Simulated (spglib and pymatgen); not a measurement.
Cs3InBr6: a form to analyse

```cif
data_Br24Cs12In4
_chemical_formula_sum 'Cs12 In4 Br24'
_space_group_name_H-M_alt 'Fm-3m'
_space_group_IT_number 225
_space_group_name_Hall '-F 4 2 3'
_cell_length_a 12.08714
_cell_length_b 12.08714
_cell_length_c 12.08714
_cell_angle_alpha 90.000
_cell_angle_beta 90.000
_cell_angle_gamma 90.000
loop_
_atom_site_label
_atom_site_type_symbol
_atom_site_symmetry_multiplicity
_atom_site_Wyckoff_symbol
_atom_site_fract_x
_atom_site_fract_y
_atom_site_fract_z
_atom_site_occupancy
Cs1 Cs 8 c 0.25000 0.25000 0.25000 1
Cs2 Cs 4 b 0.50000 0.50000 0.50000 1
In1 In 4 a 0.00000 0.00000 0.00000 1
Br1 Br 24 e 0.00000 0.00000 0.22193 1
```

### Question
List the strongest reflections for Cu Kα1 radiation (λ = 1.54056 Å).

### Answer
Simulated powder pattern, Cu Kα1, λ = 1.54056 Å (kinematic, ideal powder, no thermal factors, no anomalous dispersion; the 30 strongest lines at most, above 1 %, up to 2θ = 90°):

```
2θ (°)  d (Å)  I/Imax (%)             hkl
------  -----  ----------  --------------
12.67   6.979         5.9           (111)
14.65   6.044          16           (200)
20.77   4.273          68           (220)
25.51   3.489          48           (222)
29.54   3.022         100           (400)
32.26   2.773         7.7           (331)
33.12   2.703         4.8           (420)
36.38   2.467          26           (422)
38.68   2.326          11     (511)+(333)
42.26   2.137          68           (440)
44.96   2.015         2.8     (600)+(442)
47.54   1.911          22           (620)
50.01   1.822          16           (622)
52.40   1.745          22           (444)
54.14   1.693         6.4     (551)+(711)
54.72   1.676         2.8           (640)
56.97   1.615          21           (642)
58.62   1.574         7.4     (731)+(553)
61.30   1.511         9.7           (800)
62.88   1.477         5.4           (733)
65.47   1.424         7.8     (660)+(822)
67.50   1.386         4.2           (662)
69.50   1.351          24           (840)
70.98   1.327         2.5     (911)+(753)
73.43   1.288         6.8           (664)
77.28   1.234          16           (844)
78.70   1.215         2.4     (771)+(755)
81.07   1.185          11  (10 2 0)+(862)
82.48   1.169         8.0     (951)+(773)
88.55   1.103          10        (10 4 2)
```

Structure: Materials Project mp-1112651, relaxed with DFT. By spglib and pymatgen, symprec 0.01 Å.
